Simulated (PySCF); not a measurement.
Gas-phase reaction: 2 InCl₂ + 2 InF = 4 InCl + F₂

Energies from PySCF, thermal terms from the rigid-rotor harmonic-oscillator model, ideal gas at 1 bar. † marks an energy on the PBE0/def2-TZVP geometry and frequencies. Open shells (unrestricted): InCl₂ (multiplicity 2); the rest are closed-shell singlets. B3LYP is the form with VWN-RPA correlation. In: scalar-relativistic def2 core potential, no spin-orbit coupling. InCl₂: computed as isolated molecules; such fragments, hydroxides, amides, oligomers or adducts are transient or little studied in the gas.

| level | ΔH°(298 K), kJ |
|---|---|
| B3LYP/def2-TZVP† | 369 |
| HF/def2-TZVP† | 471 |
| M06-2X/def2-TZVP† | 437 |
| PBE/def2-TZVP† | ? |
| LDA/def2-TZVP† | ? |
| ωB97X-V/def2-TZVP† | ? |

What belongs in the gaps?


- PBE/def2-TZVP†, ΔH°(298 K), kJ: 370
- LDA/def2-TZVP†, ΔH°(298 K), kJ: 398
- ωB97X-V/def2-TZVP†, ΔH°(298 K), kJ: 402
